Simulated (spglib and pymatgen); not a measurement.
# RbTaCl$_{6}$ structure problem

```
RbTaCl6
1.0
    6.05257    -3.14311     0.00000
    6.05257     3.14311     0.00000
   -2.50181     0.00000    11.95733
Rb Ta Cl
2 2 12
Direct
  0.89265   0.10735   0.25000
  0.10735   0.89265   0.75000
  0.00000   0.50000   0.00000
  0.50000   0.00000   0.50000
  0.31397   0.52341   0.10503
  0.68603   0.47659   0.89497
  0.47659   0.68603   0.39497
  0.52341   0.31397   0.60503
  0.80204   0.62726   0.16359
  0.19796   0.37274   0.83641
  0.37274   0.19796   0.33641
  0.62726   0.80204   0.66359
  0.09476   0.20332   0.53594
  0.90524   0.79668   0.46406
  0.79668   0.90524   0.96406
  0.20332   0.09476   0.03594
```

Task: Compute the reciprocal basis b1, b2, b3 (a_i·b_j = 2π δ_ij).

Result: rows in 1/Å:
```
 0.5191  -0.9995   0.1086
 0.5191   0.9995   0.1086
 0.0000   0.0000   0.5255
```

Zone volume 0.5452 Å⁻³.

Task: How many irreducible k-points remain of a Γ-centred 6×6×3 mesh, with time reversal?

Result: 34 of 108.

Coordinates from mp-1209080 of the Materials Project (computed, not measured). Analysis: spglib and pymatgen, 0.01 Å.
